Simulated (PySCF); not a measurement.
PySCF input (BP86/def2-SVP):

```python
from pyscf import gto, dft

mol = gto.M(
    atom='''
    C    -0.47405395    1.39894466   -0.52796361
    C    -0.38599760   -0.11682684   -0.36366009
    C    -1.69857906   -0.70324892    0.15235700
    C     0.77242340   -0.49729897    0.55823938
    N     2.04993320   -0.10331456    0.03528619
    H     0.47302132    1.80536197   -0.88334974
    H    -0.71205540    1.87670751    0.42747603
    H    -1.25512898    1.67197360   -1.24004050
    H    -0.16764896   -0.55589574   -1.34301878
    H    -1.64837683   -1.79156365    0.23414033
    H    -2.52648541   -0.45563346   -0.51416390
    H    -1.94133398   -0.30465751    1.14173879
    H     0.77057344   -1.58650621    0.73666695
    H     0.61509119   -0.05136855    1.55677763
    H     2.76005442   -0.37463558    0.72293372
    ''',
    basis='def2-svp',
    charge=0,
    spin=1,
    verbose=4,
)

mf = dft.UKS(mol, xc='bp86')
mf.grids.level = 3
mf.conv_tol = 1e-9
mf.max_cycle = 100
mf.max_memory = 1500
mf.kernel()
if not mf.converged:
    mf = mf.newton()
    mf.kernel(mf.make_rdm1())
mo, _, stable, _ = mf.stability(return_status=True)
if not stable:
    mf.kernel(mf.make_rdm1(mo, mf.mo_occ))
    stable = mf.stability(return_status=True)[2]
mf.dip_moment()
```

Output:

```
PySCF version 2.14.0

[INPUT] verbose = 4
[INPUT] num. atoms = 15
[INPUT] num. electrons = 41
[INPUT] charge = 0
[INPUT] spin (= nelec alpha-beta = 2S) = 1
[INPUT] symmetry False subgroup None
[INPUT] Mole.unit = angstrom
[INPUT] Symbol           X                Y                Z      unit          X                Y                Z       unit  Magmom
[INPUT]  1 C     -0.474053950000   1.398944660000  -0.527963610000 AA   -0.895832133768   2.643622270823  -0.997706626637 Bohr   0.0
[INPUT]  2 C     -0.385997600000  -0.116826840000  -0.363660090000 AA   -0.729429748739  -0.220770731598  -0.687217972535 Bohr   0.0
[INPUT]  3 C     -1.698579060000  -0.703248920000   0.152357000000 AA   -3.209849224321  -1.328947856196   0.287913003160 Bohr   0.0
[INPUT]  4 C      0.772423400000  -0.497298970000   0.558239380000 AA    1.459668678205  -0.939758855328   1.054919540147 Bohr   0.0
[INPUT]  5 N      2.049933200000  -0.103314560000   0.035286190000 AA    3.873812321653  -0.195236223080   0.066681235079 Bohr   0.0
[INPUT]  6 H      0.473021320000   1.805361970000  -0.883349740000 AA    0.893880745880   3.411639679005  -1.669289080806 Bohr   0.0
[INPUT]  7 H     -0.712055400000   1.876707510000   0.427476030000 AA   -1.345589691518   3.546463209814   0.807812621516 Bohr   0.0
[INPUT]  8 H     -1.255128980000   1.671973600000  -1.240040500000 AA   -2.371850023205   3.159572191503  -2.343336928369 Bohr   0.0
[INPUT]  9 H     -0.167648960000  -0.555895740000  -1.343018780000 AA   -0.316810619468  -1.050490702412  -2.537937674347 Bohr   0.0
[INPUT] 10 H     -1.648376830000  -1.791563650000   0.234140330000 AA   -3.114980758779  -3.385564633226   0.442461098415 Bohr   0.0
[INPUT] 11 H     -2.526485410000  -0.455633460000  -0.514163900000 AA   -4.774365482609  -0.861022452588  -0.971628954138 Bohr   0.0
[INPUT] 12 H     -1.941333980000  -0.304657510000   1.141738790000 AA   -3.668589538512  -0.575719255692   2.157573618892 Bohr   0.0
[INPUT] 13 H      0.770573440000  -1.586506210000   0.736666950000 AA    1.456172760464  -2.998062231822   1.392098780519 Bohr   0.0
[INPUT] 14 H      0.615091190000  -0.051368550000   1.556777630000 AA    1.162353890733  -0.097072490916   2.941883357549 Bohr   0.0
[INPUT] 15 H      2.760054420000  -0.374635580000   0.722933720000 AA    5.215746942695  -0.707958642718   1.366146737013 Bohr   0.0

nuclear repulsion = 184.335376198874
number of shells = 60
number of NR pGTOs = 190
number of NR cGTOs = 120
basis = def2-svp
ecp = {}

******** <class 'pyscf.dft.uks.UKS'> ********
method = UKS
initial guess = minao
damping factor = 0
level_shift factor = 0
DIIS = <class 'pyscf.scf.diis.CDIIS'>
diis_start_cycle = 1
diis_space = 8
diis_damp = 0
SCF conv_tol = 1e-09
SCF conv_tol_grad = None
SCF max_cycles = 100
direct_scf = True
direct_scf_tol = 1e-13
number electrons alpha = 21  beta = 20
XC library pyscf.dft.libxc version 7.1.2
    S. Lehtola, C. Steigemann, M. J. T. Oliveira, and M. A. L. Marques,  SoftwareX 7, 1–5 (2018)
XC functionals = bp86
    A. D. Becke,  Phys. Rev. A 38, 3098 (1988)
    J. P. Perdew,  Phys. Rev. B 33, 8822 (1986)
    J. P. Perdew,  Phys. Rev. B 34, 7406–7406 (1986)
radial grids:
    Treutler-Ahlrichs [JCP 102, 346 (1995); DOI:10.1063/1.469408] (M4) radial grids

becke partition: Becke, JCP 88, 2547 (1988); DOI:10.1063/1.454033
pruning grids: <function nwchem_prune>
grids dens level: 3
symmetrized grids: False
atomic radii adjust function: <function treutler_atomic_radii_adjust>
small_rho_cutoff = 0
Set gradient conv threshold to 3.16228e-05
tot grids = 168456
init E= -213.004251372652
  alpha nocc = 21  HOMO = -0.240206017111831  LUMO = -0.00428272754516712
  beta  nocc = 20  HOMO = -0.313528338919427  LUMO = -0.24020601711183

WARN: HOMO -0.240206017111831 >= LUMO -0.24020601711183

cycle= 1 E= -212.887480481033  delta_E= 0.117  |g|= 0.364  |ddm|= 2.69
  alpha nocc = 21  HOMO = -0.154342064674177  LUMO = 0.0632271680586136
  beta  nocc = 20  HOMO = -0.148847404067124  LUMO = -0.0759729209327977
  HOMO = -0.148847404067  LUMO = -0.0759729209328  gap/eV = 1.98302
cycle= 2 E= -212.79857759154  delta_E= 0.0889  |g|= 0.549  |ddm|= 1.18
  alpha nocc = 21  HOMO = -0.214432420495948  LUMO = 0.0385939001689772
  beta  nocc = 20  HOMO = -0.215927407695166  LUMO = -0.131572627338604
  HOMO = -0.214432420496  LUMO = -0.131572627339  gap/eV = 2.25473
cycle= 3 E= -212.966002178572  delta_E= -0.167  |g|= 0.0355  |ddm|= 0.711
  alpha nocc = 21  HOMO = -0.2150878790624  LUMO = 0.037673627483962
  beta  nocc = 20  HOMO = -0.217057472067444  LUMO = -0.128354849833256
  HOMO = -0.215087879062  LUMO = -0.128354849833  gap/eV = 2.36013
cycle= 4 E= -212.966429284756  delta_E= -0.000427  |g|= 0.0209  |ddm|= 0.0677
  alpha nocc = 21  HOMO = -0.216061095246772  LUMO = 0.0374734479149237
  beta  nocc = 20  HOMO = -0.217938910412648  LUMO = -0.12771353042251
  HOMO = -0.216061095247  LUMO = -0.127713530423  gap/eV = 2.40406
cycle= 5 E= -212.966628866589  delta_E= -0.0002  |g|= 0.00549  |ddm|= 0.0231
  alpha nocc = 21  HOMO = -0.216582967189693  LUMO = 0.0372946414246162
  beta  nocc = 20  HOMO = -0.217808823454733  LUMO = -0.127422751329296
  HOMO = -0.21658296719  LUMO = -0.127422751329  gap/eV = 2.42617
cycle= 6 E= -212.966643655142  delta_E= -1.48e-05  |g|= 0.000995  |ddm|= 0.0068
  alpha nocc = 21  HOMO = -0.216675653517263  LUMO = 0.0372922744378332
  beta  nocc = 20  HOMO = -0.217797690629603  LUMO = -0.127338035983421
  HOMO = -0.216675653517  LUMO = -0.127338035983  gap/eV = 2.43100
cycle= 7 E= -212.966644288505  delta_E= -6.33e-07  |g|= 0.000492  |ddm|= 0.00218
  alpha nocc = 21  HOMO = -0.216670315229536  LUMO = 0.0373047764353847
  beta  nocc = 20  HOMO = -0.217767599934668  LUMO = -0.127291283826954
  HOMO = -0.21667031523  LUMO = -0.127291283827  gap/eV = 2.43213
cycle= 8 E= -212.966644373757  delta_E= -8.53e-08  |g|= 0.000195  |ddm|= 0.000806
  alpha nocc = 21  HOMO = -0.216676657004983  LUMO = 0.0372989919835387
  beta  nocc = 20  HOMO = -0.217771682826579  LUMO = -0.127293798168959
  HOMO = -0.216676657005  LUMO = -0.127293798169  gap/eV = 2.43223
cycle= 9 E= -212.966644382445  delta_E= -8.69e-09  |g|= 6.67e-05  |ddm|= 0.000252
  alpha nocc = 21  HOMO = -0.21667864523585  LUMO = 0.0373019655907596
  beta  nocc = 20  HOMO = -0.217773840636077  LUMO = -0.127296694367209
  HOMO = -0.216678645236  LUMO = -0.127296694367  gap/eV = 2.43221
cycle= 10 E= -212.966644384768  delta_E= -2.32e-09  |g|= 2.35e-05  |ddm|= 0.000114
  alpha nocc = 21  HOMO = -0.216671868327031  LUMO = 0.037302100857274
  beta  nocc = 20  HOMO = -0.21776660130692  LUMO = -0.127290830582514
  HOMO = -0.216671868327  LUMO = -0.127290830583  gap/eV = 2.43218
cycle= 11 E= -212.966644384946  delta_E= -1.78e-10  |g|= 1.52e-05  |ddm|= 5.89e-05
  alpha nocc = 21  HOMO = -0.216680068259799  LUMO = 0.0373014189631937
  beta  nocc = 20  HOMO = -0.21777480230244  LUMO = -0.127299486114619
  HOMO = -0.21668006826  LUMO = -0.127299486115  gap/eV = 2.43217
Extra cycle  E= -212.966644384734  delta_E= 2.11e-10  |g|= 2.59e-05  |ddm|= 5.97e-05
converged SCF energy = -212.966644384734  <S^2> = 0.75246351  2S+1 = 2.002462
uhf_internal: lowest eigs of H = [0.79033441 0.79968453 0.8025433 ]
<class 'pyscf.dft.uks.UKS'> wavefunction is stable in the internal stability analysis
Dipole moment(X, Y, Z, Debye): -0.37422, -0.82433,  1.36980
```

The geometry given is a B3LYP-D3(BJ)/def2-TZVP minimum.
